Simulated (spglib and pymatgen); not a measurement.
Data:

```yaml
crystal:
  lattice:
    - [0.00000, 5.70268, 5.70268]
    - [5.70268, 0.00000, 5.70268]
    - [5.70268, 5.70268, 0.00000]
  atoms:
    - { symbol: Cs, position: [0.75000, 0.75000, 0.75000] }
    - { symbol: Cs, position: [0.25000, 0.25000, 0.25000] }
    - { symbol: Y, position: [0.50000, 0.50000, 0.50000] }
    - { symbol: Ag, position: [0.00000, 0.00000, 0.00000] }
    - { symbol: Br, position: [0.74612, 0.25388, 0.25388] }
    - { symbol: Br, position: [0.25388, 0.74612, 0.74612] }
    - { symbol: Br, position: [0.25388, 0.74612, 0.25388] }
    - { symbol: Br, position: [0.74612, 0.25388, 0.74612] }
    - { symbol: Br, position: [0.25388, 0.25388, 0.74612] }
    - { symbol: Br, position: [0.74612, 0.74612, 0.25388] }
```

Problem. Find the space group, the conventional cell and the occupied Wyckoff positions.

Solution. Cubic, point group m-3m, Pearson symbol cF40; the primitive cell holds 10 atoms. Sites, in one of the equivalent choices of origin:

Space group Fm-3m (No. 225); a = b = c = 11.405 Å, α = β = γ = 90.00°

```
atom  site  symmetry       x       y       z
----  ----  --------  ------  ------  ------
Cs      8c      -43m  0.2500  0.2500  0.2500
Y       4b      m-3m  0.5000  0.5000  0.5000
Ag      4a      m-3m  0.0000  0.0000  0.0000
Br     24e      4m.m  0.0000  0.0000  0.2539
```

Coordinates from mp-1112323 of the Materials Project (computed, not measured). Worked out with spglib and pymatgen to 0.01 Å.
